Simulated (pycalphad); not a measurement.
All values are pycalphad results on the COST 507 light-alloy database (1999) (1 atm), not direct measurements. The data set is of 1999 and partly superseded. Amounts are mole fractions of atoms.

Problem. Compare equilibrium and Scheil-Gulliver solidification of Mn-91.26Ti (wt.%).

Solution. Both start at the liquidus, 1569 °C. In full equilibrium the last liquid goes at 1463 °C (range 106 K), and at 1427 °C the alloy holds bcc. With no diffusion in the solid (Scheil-Gulliver, steps of 4 K) the liquid lasts to an invariant point at 1182 °C (range 387 K), where the last 0.03 of it freezes; the solid then holds bcc 0.99, BETA_TIMN 0.01.

| last step ahead of the change, T (°C) | liquid left there | liquid composition there (wt.%) | solids forming below it |
|---|---|---|---|
| 1569 | 1.00 | 91.3 Ti | bcc |
| 1182 | 0.03 | 58.7 Ti | bcc + BETA_TIMN |
Solids once formed stay as they are in this model, so peritectic reactions do not proceed; the changes are located to one step.
